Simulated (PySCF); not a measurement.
Gas-phase reaction: (CH3)2SiH2 + C6H6 ⇌ (CH3)2Si + 2 C3H4 (cyclic)

Computed with PySCF and rigid-rotor harmonic-oscillator thermochemistry at 1 bar. † marks an energy on the PBE0/def2-TZVP geometry and frequencies; other levels use their own. MP2 and CCSD(T) freeze the core. 6-31G* has spherical d functions here. All species are closed-shell singlets. (CH3)2Si: computed as isolated molecules; such fragments, hydroxides, amides, oligomers or adducts are transient or little studied in the gas. MP2 isn't extrapolated to the basis-set limit. CCSD(T) isn't extrapolated to the basis-set limit.

```
level               ΔH°(298 K), kJ
------------------  --------------
BLYP/def2-TZVP†                ___
CCSD(T)/def2-SVP†              709
HF/6-31G*                      ___
HF/def2-TZVP†                  ___
MP2/def2-TZVPP†                748
PBE/def2-SVP                   ___
PBE0/def2-SVP†                 729
PBE0/def2-TZVP                 720
LDA/def2-TZVP†                 751
ωB97M-V/def2-TZVP†             709
```

**Question.** What belongs in the gaps?

**Answer.** 
- BLYP/def2-TZVP†, ΔH°(298 K), kJ: 688
- HF/6-31G*, ΔH°(298 K), kJ: 734
- HF/def2-TZVP†, ΔH°(298 K), kJ: 729
- PBE/def2-SVP, ΔH°(298 K), kJ: 707
